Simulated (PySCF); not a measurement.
Gas-phase reaction: 2 TiCl3NH2 + Cl2 = 2 TiCl4 + 2 NH2

Computed with PySCF and rigid-rotor harmonic-oscillator thermochemistry at 1 bar. † marks an energy on the PBE0/def2-TZVP geometry and frequencies. MP2 freezes the core. Open shells (unrestricted): NH2 (multiplicity 2); the rest are closed-shell singlets. TiCl3NH2: computed as isolated molecules; such fragments, hydroxides, amides, oligomers or adducts are transient or little studied in the gas. MP2 isn't extrapolated to the basis-set limit.

MP2/def2-SVP† gives ΔH°(298 K) = 127 kJ.

What do PBE0/def2-SVP†, BLYP/def2-TZVP†, PBE0/def2-QZVP† give?

PBE0/def2-SVP†: 151 kJ; BLYP/def2-TZVP†: 142 kJ; PBE0/def2-QZVP†: 147 kJ. For scale, ΔH°(298 K) is 127 kJ at this level, 173 kJ at ωB97M-V/def2-TZVP†, and runs from -6 to 266 kJ over the 17 levels computed.
